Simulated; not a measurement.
# Na2LiInF6: complex band structure

Aim: the decay constants that govern tunnelling through Na2LiInF6.

Method: PBE DFT, plane waves, PAW files, in the first sound run; inputs show where later runs differ.

### Step 1. The structure

The structure is cubic, space group Fm-3m (No. 225). Conventional cell: a = 8.182 Å, b = 8.182 Å, c = 8.182 Å, α = 90.00°, β = 90.00°, γ = 90.00°. Nearest to Na lie 12 F at 2.89 Å. Nearest to Li lie 6 F at 2.01 Å. Nearest to In lie 6 F at 2.08 Å. Nearest to F lie 1 Li at 2.01 Å and 1 In at 2.08 Å and 4 Na at 2.89 Å. Farther neighbours and most contacts between anions are not listed.

### Step 2. Band edges

The energy window and the wavevectors of the next steps follow from the band edges, so these are searched first, off the mesh as well.

File input.yaml:

```yaml
crystal:
  lattice:
    - [0.0, 4.0909, 4.0909]
    - [4.0909, 0.0, 4.0909]
    - [4.0909, 4.0909, 0.0]
  atoms:
    - { symbol: Na, position: [0.25, 0.25, 0.25] }
    - { symbol: Na, position: [0.75, 0.75, 0.75] }
    - { symbol: Li, position: [0.5, 0.5, 0.5] }
    - { symbol: In, position: [0.0, 0.0, 0.0] }
    - { symbol: F, position: [0.25468, 0.25468, 0.74532] }
    - { symbol: F, position: [0.25468, 0.74532, 0.74532] }
    - { symbol: F, position: [0.74532, 0.74532, 0.25468] }
    - { symbol: F, position: [0.25468, 0.74532, 0.25468] }
    - { symbol: F, position: [0.74532, 0.25468, 0.74532] }
    - { symbol: F, position: [0.74532, 0.25468, 0.25468] }
kpoints:
  mp_grid: { grid: [5, 5, 5] }
  band_path: { path: [VBM, CBM], npoints: 30 }
scf:
  occupations: { method: fixed }
hamiltonian:
  xc: pbe
output:
  eigenvalues: true
```

Run with:

```sh
$ dft run input.yaml --threads 2 --pin off --max-ram 4096MiB --backend cpu --events-out ev --progress --plain --runs-dir out
```

Numbers of over 12 decimals in the logs are rounded to 6 here.

The log of the run:

```text
Engine: dft, aarch64-unknown-linux-gnu
Pseudopotentials: kind: paw
Pseudopotential: Na, paw, valence charge 9, recommended cutoff 420 eV (normal), Na.paw
Pseudopotential: Li, paw, valence charge 3, recommended cutoff 420 eV (normal), Li.paw
Pseudopotential: In, paw, valence charge 13, recommended cutoff 420 eV (normal), In.paw
Pseudopotential: F, paw, valence charge 7, recommended cutoff 420 eV (normal), F.paw
Functional definition: PBE
  parameter kappa = 0.804
  parameter beta = 0.066725
  exchange = pbe_x(kappa = kappa, mu = beta*pi^2/3)
  correlation = pbe_c(beta = beta)
Crystal: 10 atoms, lattice volume = 136.926 Å³
Basis set: ecut = 420 eV, 2685 PW (Γ)
Bands: 48, of which v1, the nominal top of the filled ones, is band 38 counted from 1 (37 counted from 0)
Symmetry: 48 space group operations
Space group: Fm-3m (ITA 225), of the structure as read, at distance tolerance 5.2e-5 Å
k-points: 10 of 125
Non-local potential: Na, projectors of the file, l = 0: 3, l = 1: 2, l = 2: 1
Non-local potential: Li, projectors of the file, l = 0: 3, l = 1: 2, l = 2: 1
Non-local potential: In, projectors of the file, l = 0: 2, l = 1: 2, l = 2: 2, l = 3: 2
Non-local potential: F, projectors of the file, l = 0: 2, l = 1: 2, l = 2: 1
PAW form: soft (Blöchl's): semilocal exchange-correlation on the pseudo side does not see the compensation charge
PAW one-centre angular grid: Na, 110 points (default); XC on 64 Gauss nodes
PAW one-centre angular grid: Li, 110 points (default); XC on 64 Gauss nodes
PAW one-centre angular grid: In, 590 points (default); XC on 64 Gauss nodes
PAW one-centre angular grid: F, 110 points (default); XC on 64 Gauss nodes
Initial density: superposition of atomic densities (neutral atoms: chi_scale 0, normalization atom), corrected by the library's trained network
Initial wavefunctions: pseudopotential atomic-orbital guess
Functional: x = pbe(κ = 0.804, μ = 0.219515), c = pbe(β = 0.066725)
SCF iter   1: F=—  HF=-13635.207763 eV  |F-HF|=—  |Δ(HF+E_count)|=         —  Δρ=1.22e-3  dr2=2.56e-3  ethr=1.77e-3  ⟨swp⟩=4.5  Hψ=1689  notcnv=0  defer=74
preconditioner: auto → Resta (q_TF=auto, 2.473 Å⁻¹)  ε∞=2.8  [insulator: Δε(μ)=4.855 eV  Ē_g=19.930 eV  n_scr=26 (ndim 8)  ℏωp=26.5 eV  f_vac=0.163  ε∞_Penn≈2.8]
SCF iter   2: F=—  HF=-13635.206775 eV  |F-HF|=—  |Δ(HF+E_count)|=   9.88e-4  Δρ=5.30e-4  dr2=5.26e-4  ethr=3.36e-6  ⟨swp⟩=2.0  Hψ=960  notcnv=0  defer=80
SCF iter   3: F=—  HF=-13635.206870 eV  |F-HF|=—  |Δ(HF+E_count)|=   9.49e-5  Δρ=2.20e-4  dr2=1.22e-4  ethr=6.92e-7  ⟨swp⟩=2.0  Hψ=638  notcnv=0  defer=80
SCF iter   4: F=—  HF=-13635.206873 eV  |F-HF|=—  |Δ(HF+E_count)|=   2.93e-6  Δρ=6.49e-5  dr2=6.48e-6  ethr=1.60e-7  ⟨swp⟩=2.0  Hψ=798  notcnv=0  defer=55
SCF iter   5: F=—  HF=-13635.206878 eV  |F-HF|=—  |Δ(HF+E_count)|=   4.87e-6  Δρ=3.25e-5  dr2=9.23e-7  ethr=8.52e-9  ⟨swp⟩=2.0  Hψ=806  notcnv=0  defer=42
SCF iter   6: F=-13635.206877 eV  HF=-13635.206877 eV  |F-HF|=1.04e-8  |Δ(HF+E_count)|=   3.00e-7  Δρ=6.21e-6  dr2=3.45e-8  ethr=1.32e-10  ⟨swp⟩=8.9  Hψ=2250  notcnv=0
SCF 1 converged in 6 iterations: F = -13635.206877 eV  dr2 = 3.45e-8
  greatest PAW one-centre occupation: 1.000 electrons in one spin orbital (limit 2), on the Li atom at site 2 (counted from 0), in its partial waves of l = 0
NSCF: frozen V_eff on 16 k-points
NSCF: frozen V_eff on 16 k-points
[...]
SCF converged after 6 iterations
Free energy (F): -13635.206877 eV
Harris-Foulkes:  -13635.206877 eV  (|F-HF|=1.04e-8)
Internal energy: -13635.206877 eV  (E = F + TS)
E sigma→0 (E₀):  -13635.206877 eV
Fermi energy:    0.991782 eV
--- Per-component energies (eV) ---
  E_band       = -829.361564
  E_kinetic    = 1748.970698
  E_local      = -7425.262106  (includes V_loc(G=0)·N_el)
  E_nonlocal   = 1009.594840
  E_hartree    = 2734.059241
  E_xc         = -782.386453
  E_vxc        = -826.727182  (∫ρ·V_xc dr)
  E_paw        = -5913.246281  (= ΣΔE_a)
  E_vpaw       = -804.078060  (= ΣTr[D̂ρ^β])
  E_aug_tail   = 0.012753  (compensation charges beyond the density's cutoff)
  E_ewald      = -5006.949569
  E_smearing   = -0.000000  (= −TS)
  E_closure    = 0.000000  (closes the sum)
  Σ components = -13635.206877   (vs F -13635.206877, Δ=0.00e0)
--- Band table (eV; the first three rows and the last of 10) ---
  k-point 0: bands = [... 34 lower, 0.8642, 0.9918, 0.9918, 0.9918, 5.8677, 9.9953, 10.7297, 11.7825, ... 6 higher]
  k-point 1: bands = [... 34 lower, 0.7349, 0.9324, 0.9324, 0.9366, 6.2693, 9.7218, 10.6437, 11.8324, ... 6 higher]
  k-point 2: bands = [... 34 lower, 0.6489, 0.7957, 0.8806, 0.8806, 7.1035, 8.9980, 10.4675, 11.9093, ... 6 higher]
  k-point 9: bands = [... 34 lower, 0.4976, 0.6622, 0.7928, 0.8352, 7.6653, 9.4003, 9.8298, 10.8205, ... 6 higher]
```

It took 28 s on 2 threads of Arm Neoverse N1, shared host; peak memory 0.41 GiB.

Numbers from this step:

| Property | Result |
| --- | --- |
| free energy | -13635.2069 eV |
| Fermi energy | 0.9918 eV |
| gap on the k-mesh | 4.876 eV |
| gap on path | 4.876 eV, by band count; negative where bands overlap |
| direct gap on path | 4.876 eV |
| edge places on path | 0, 0 1/A along the path |

Levels at VBM (eV): -4.26, -2.57, -2.57, -2.57, -1.62, -1.62, -1.62, -0.55, -0.55, -0.55, -0.45, -0.45, -0.45, -0.13, -0.13, 0.00, 0.00, 0.00, 4.88.

The searched edges give 4.88 eV, as on the mesh.

### Step 3. Complex bands, plane (111), k-mesh 5×5×5

This step: PBE DFT, plane waves, PAW files; complex bands by layer matching along the plane's normal.

The same crystal is laid in a cell whose first two vectors span the (111) plane (indices of the standard conventional cell, whose axes can be ordered otherwise than in the bulk input). At fixed energy and wavevector in the plane the solver finds all kz, real and complex. A few wavevectors are listed, (0, 0) and (0.5, 0) in units of the plane's reciprocal vectors; the slowest state needn't be among them.

File input.yaml:

```yaml
crystal:
  lattice:
    - [5.7854062623, 0.0, 0.0]
    - [2.8927031312, 5.0103087944, 0.0]
    - [2.8927031312, 1.6701029315, 4.7237644325]
  atoms:
    - { symbol: Na, position: [0.75, 0.75, 0.75] }
    - { symbol: Na, position: [0.25, 0.25, 0.25] }
    - { symbol: Li, position: [0.5, 0.5, 0.5] }
    - { symbol: In, position: [0.0, 0.0, 0.0] }
    - { symbol: F, position: [0.74532, 0.25468, 0.25468] }
    - { symbol: F, position: [0.25468, 0.25468, 0.74532] }
    - { symbol: F, position: [0.25468, 0.74532, 0.74532] }
    - { symbol: F, position: [0.25468, 0.74532, 0.25468] }
    - { symbol: F, position: [0.74532, 0.25468, 0.74532] }
    - { symbol: F, position: [0.74532, 0.74532, 0.25468] }
kpoints:
  mp_grid: { grid: [5, 5, 5] }
scf:
  occupations: { method: fixed }
hamiltonian:
  xc: pbe
output:
  eigenvalues: true
  transmission:
    leads: [[0, 0]]
    kpoints: [[0.0, 0.0], [0.5, 0.0]]
    e_range: [-1.0, 5.88]
    de: 0.17
```

The log of the run:

```text
[...]
Crystal: 10 atoms, lattice volume = 136.926 Å³
Basis set: ecut = 420 eV, 2685 PW (Γ)
Bands: 48, of which v1, the nominal top of the filled ones, is band 38 counted from 1 (37 counted from 0)
Symmetry: 48 space group operations
[...]
k-points: 10 of 125
[...]
SCF iter   1: F=—  HF=-13635.207839 eV  |F-HF|=—  |Δ(HF+E_count)|=         —  Δρ=1.22e-3  dr2=2.55e-3  ethr=1.77e-3  ⟨swp⟩=4.5  Hψ=1697  notcnv=0  defer=74
[...]
SCF iter   6: F=-13635.206878 eV  HF=-13635.206878 eV  |F-HF|=1.21e-8  |Δ(HF+E_count)|=   3.22e-7  Δρ=6.43e-6  dr2=3.60e-8  ethr=1.32e-10  ⟨swp⟩=8.7  Hψ=2255  notcnv=0
SCF 1 converged in 6 iterations: F = -13635.206878 eV  dr2 = 3.60e-8
[...]
transmission: 9 of 18 steps passed
transmission: 18 of 18 steps passed
SCF converged after 6 iterations
Free energy (F): -13635.206878 eV
[...]
Internal energy: -13635.206878 eV  (E = F + TS)
E sigma→0 (E₀):  -13635.206878 eV
Fermi energy:    0.991783 eV
[...]
--- Band table (eV; the first three rows and the last of 10) ---
  k-point 0: bands = [... 34 lower, 0.8642, 0.9918, 0.9918, 0.9918, 5.8677, 9.9953, 10.7297, 11.7825, ... 6 higher]
  k-point 1: bands = [... 34 lower, 0.7349, 0.9324, 0.9324, 0.9366, 6.2693, 9.7218, 10.6437, 11.8324, ... 6 higher]
  k-point 2: bands = [... 34 lower, 0.6489, 0.7957, 0.8806, 0.8806, 7.1035, 8.9980, 10.4675, 11.9093, ... 6 higher]
  k-point 9: bands = [... 34 lower, 0.4976, 0.6622, 0.7928, 0.8352, 7.6653, 9.4003, 9.8298, 10.8205, ... 6 higher]
--- Transmission ---
  basis      : 253 plane waves across, 9 finite elements along
  points     : 2, as listed
  energies   : 41 from -1.000000 to 5.800000 eV about the Fermi level, 0.170000 eV apart; the leads are filled to 2.437952 eV, and channels, transmission and decay are at 2.400000 eV
  crystal 0  : F6Na2In1Li1, at the sites [0, 0], period 4.7238 Å: whole cells are its period
    offset         : up to 0.0000 Å between an atom of the period and one for which it stands
    channels       : 0.000000e0 a spin
    conductance    : none, the energies end too early or step too widely for 300 K: set another output.transmission.e_range or a lower de, or, where they end at an eighth of basis.ecutwfc, a higher one
    slowest decay  : 0.4752 /Å at (0.0000, 0.0000)
```

It took 2.7 min on 2 threads; peak memory 0.79 GiB; 2.5 min of CPU time.

This step gave:

* level to which the leads are filled: 2.438 eV from the Fermi level
* decay constant at the filling level, zone centre: 0.4752 Å⁻¹
* decay constant at the filling level, slowest listed point: 0.4752 Å⁻¹

K parallel (0, 0); values up to 1.5 1/Å, a degenerate pair printed once or twice; energies at which all values exceed this have no row. Table of Im kz of the slowest decaying states by energy, zero at the highest filled level on the SCF mesh:

```csv
energy (eV),decay 1 (Å⁻¹),decay 2 (Å⁻¹),decay 3 (Å⁻¹),decay 4 (Å⁻¹)
-1.00,0.217,0.715,0.804,0.881
-0.49,0.264,0.905,-,-
0.02,0.108,0.159,0.308,0.483
0.53,0.392,0.403,0.706,0.716
0.87,0.439,0.471,0.780,0.847
1.38,0.470,0.553,0.858,0.985
1.89,0.481,0.611,0.919,0.990
2.40,0.475,0.654,0.967,0.991
2.91,0.454,0.685,0.981,0.996
3.42,0.415,0.708,0.956,1.01
3.93,0.354,0.725,0.935,1.02
4.27,0.293,0.732,0.920,1.02
4.78,0.123,0.739,0.895,1.02
5.29,0.741,0.868,1.03,1.14
5.80,0.738,0.838,1.04,1.16
```

K parallel (0.5, 0); values up to 1.5 1/Å, a degenerate pair printed once or twice; energies at which all values exceed this have no row. Table of Im kz of the slowest decaying states by energy, zero at the highest filled level on the SCF mesh:

```
energy (eV)  decay 1 (Å⁻¹)  decay 2 (Å⁻¹)  decay 3 (Å⁻¹)  decay 4 (Å⁻¹)
      -1.00         0.0983          0.158          0.164          0.242
      -0.66         0.0632          0.135          0.536          0.616
      -0.49         0.0922          0.148          0.698           1.15
      -0.15          0.173          0.311          0.388          0.482
       0.02          0.152          0.212          0.379          0.399
       0.36          0.372          0.418          0.500          0.566
       0.70          0.467          0.527          0.559          0.678
       0.87          0.505          0.567          0.579          0.721
       1.21          0.573          0.603          0.633          0.792
       1.38          0.607          0.660          0.822          0.855
       1.72          0.637          0.706          0.874          0.896
       2.06          0.659          0.743          0.918          0.933
       2.23          0.668          0.760          0.938          0.950
       2.57          0.681          0.788          0.973          0.983
       2.74          0.685          0.800          0.990          0.999
       3.08          0.690          0.822           1.02           1.03
       3.42          0.690          0.839           1.05           1.07
       3.59          0.687          0.846           1.06           1.09
       3.93          0.678          0.858           1.09           1.12
       4.10          0.671          0.863           1.10           1.15
       4.44          0.651          0.870           1.13           1.19
       4.78          0.623          0.873           1.16           1.19
       4.95          0.605          0.873           1.18           1.19
       5.29          0.562          0.872           1.16           1.19
       5.46          0.535          0.869           1.15           1.19
       5.80          0.466          0.862           1.12           1.19
```

At the listed wavevectors the last open channel is at -0.15 eV and the next at +4.95 eV on the grid. At +2.40 eV, the grid energy nearest the filling level (the middle of the gap on the SCF mesh), the slowest state at the listed wavevectors decays with κ = 0.475 Å⁻¹, its amplitude falling by e over 2.1 Å. Through 1 nm of this crystal that state's transmission falls by exp(−2 × 0.475 Å⁻¹ × 10 Å) = 7.5e-5.

### Step 4. Decay over the two-dimensional zone

The listed points could miss the slowest state, so one energy near mid-gap is solved on a mesh of 8×8.

input.yaml, as its differences from that of step 3:

```diff
@@ -24,6 +24,2 @@
   eigenvalues: true
-  transmission:
-    leads: [[0, 0]]
-    kpoints: [[0.0, 0.0], [0.5, 0.0]]
-    e_range: [-1.0, 5.88]
-    de: 0.17
+  transmission: { leads: [[0, 0]], kmesh: [8, 8], e_range: [2.44, 2.45], de: 0.05 }
```

The log of the run:

```text
[...]
Crystal: 10 atoms, lattice volume = 136.926 Å³
Basis set: ecut = 420 eV, 2685 PW (Γ)
Bands: 48, of which v1, the nominal top of the filled ones, is band 38 counted from 1 (37 counted from 0)
Symmetry: 48 space group operations
[...]
k-points: 10 of 125
[...]
SCF iter   1: F=—  HF=-13635.207839 eV  |F-HF|=—  |Δ(HF+E_count)|=         —  Δρ=1.22e-3  dr2=2.55e-3  ethr=1.77e-3  ⟨swp⟩=4.5  Hψ=1697  notcnv=0  defer=74
[...]
SCF iter   6: F=-13635.206878 eV  HF=-13635.206878 eV  |F-HF|=1.21e-8  |Δ(HF+E_count)|=   3.22e-7  Δρ=6.43e-6  dr2=3.60e-8  ethr=1.32e-10  ⟨swp⟩=8.7  Hψ=2255  notcnv=0
SCF 1 converged in 6 iterations: F = -13635.206878 eV  dr2 = 3.60e-8
[...]
transmission: 24 of 60 steps passed
transmission: 48 of 60 steps passed
transmission: 60 of 60 steps passed
SCF converged after 6 iterations
Free energy (F): -13635.206878 eV
[...]
Internal energy: -13635.206878 eV  (E = F + TS)
E sigma→0 (E₀):  -13635.206878 eV
Fermi energy:    0.991783 eV
[...]
--- Band table (eV; the first three rows and the last of 10) ---
  k-point 0: bands = [... 34 lower, 0.8642, 0.9918, 0.9918, 0.9918, 5.8677, 9.9953, 10.7297, 11.7825, ... 6 higher]
  k-point 1: bands = [... 34 lower, 0.7349, 0.9324, 0.9324, 0.9366, 6.2693, 9.7218, 10.6437, 11.8324, ... 6 higher]
  k-point 2: bands = [... 34 lower, 0.6489, 0.7957, 0.8806, 0.8806, 7.1035, 8.9980, 10.4675, 11.9093, ... 6 higher]
  k-point 9: bands = [... 34 lower, 0.4976, 0.6622, 0.7928, 0.8352, 7.6653, 9.4003, 9.8298, 10.8205, ... 6 higher]
--- Transmission ---
  basis      : 253 plane waves across, 6 finite elements along
  points     : 10, standing for a mesh of 8 x 8
  energies   : 1 from 2.440000 to 2.440000 eV about the Fermi level; the leads are filled to 2.437952 eV, and channels, transmission and decay are at 2.440000 eV
[...]
channels       : 0.000000e0 a spin
    conductance    : none, crystal 0 has no channel at the energies, or these end too early or step too widely for 300 K: set another output.transmission.e_range or a lower de, or, where they end at an eighth of basis.ecutwfc, a higher one
    slowest decay  : 0.4741 /Å at (0.0000, 0.0000)
```

Wall time 63 s (2 threads); peak memory 0.82 GiB; 78 s of CPU time.

Numbers from this step:

```yaml
least_decay_constant_on_the_mesh: 0.4741 Å⁻¹
```

Slowest decay constant (1/Å; 0 where a channel is open) over k1 and k2. At 2.4400 eV from the Fermi level.

Values, 8 rows by 8 columns:
```
0.688 0.751 0.751 0.688 0.643 0.624 0.624 0.643
0.708 0.751 0.708 0.624 0.564 0.543 0.564 0.624
0.688 0.688 0.624 0.543 0.498 0.498 0.543 0.624
0.676 0.643 0.564 0.498 0.474 0.498 0.564 0.643
0.688 0.624 0.543 0.498 0.498 0.543 0.624 0.688
0.708 0.624 0.564 0.543 0.564 0.624 0.708 0.751
0.688 0.643 0.624 0.624 0.643 0.688 0.751 0.751
0.676 0.688 0.708 0.688 0.676 0.688 0.708 0.688
```
Columns: k1 (b1) from -0.5 to 0.375; rows upwards: k2 (b2) from -0.5 to 0.375.

The least value on the mesh is 0.474 Å⁻¹ at +2.44 eV. At that energy the listed points give about 0.474 Å⁻¹ by interpolation, so the mesh holds no clearly slower state.

(Continued in part 2 of 2.)

[Logs are printed without paths, hosts, clocks, repeated set-up lines and the standing remarks that a program may print on its own settings, such as how far it seeks lower states.]

[Hosts, paths, dates, database ids (printed as entryN), source tags and the programs' standing remarks are cut or masked in the printed files.]
